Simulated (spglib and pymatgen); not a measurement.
# PrInCu: one structure

Given:

```cif
data_Cu3In3Pr3
_chemical_formula_sum 'Pr3 In3 Cu3'
_space_group_name_H-M_alt 'P 1'
_space_group_IT_number 1
_cell_length_a 7.64597
_cell_length_b 7.64597
_cell_length_c 4.07113
_cell_angle_alpha 90.000
_cell_angle_beta 90.000
_cell_angle_gamma 120.000
loop_
_space_group_symop_operation_xyz
  'x, y, z'
loop_
_atom_site_label
_atom_site_type_symbol
_atom_site_fract_x
_atom_site_fract_y
_atom_site_fract_z
_atom_site_occupancy
Pr1 Pr 0.41558 0.41558 0.50000 1
Pr2 Pr 0.00000 0.58442 0.50000 1
Pr3 Pr 0.58442 0.00000 0.50000 1
In1 In 0.75525 0.75525 0.00000 1
In2 In 0.00000 0.24475 0.00000 1
In3 In 0.24475 0.00000 0.00000 1
Cu1 Cu 0.66667 0.33333 0.00000 1
Cu2 Cu 0.33333 0.66667 0.00000 1
Cu3 Cu 0.00000 0.00000 0.50000 1
```

Question: What is the symmetry of this crystal? Give space group, standard cell and sites.

Answer: Hexagonal, point group -6m2, Pearson symbol hP9; the primitive cell holds 9 atoms. Sites, in one of the equivalent choices of origin:

Space group P-62m (No. 189); a = 7.646 Å, b = 7.646 Å, c = 4.071 Å, α = 90.00°, β = 90.00°, γ = 120.00°

```
atom  site  symmetry       x       y       z
----  ----  --------  ------  ------  ------
Pr      3g       m2m  0.4156  0.4156  0.5000
In      3f       m2m  0.0000  0.2448  0.0000
Cu      2c      -6..  0.3333  0.6667  0.0000
Cu      1b      -62m  0.0000  0.0000  0.5000
```

Coordinates from mp-1080085 of the Materials Project (computed, not measured). Worked out with spglib and pymatgen to 0.01 Å.
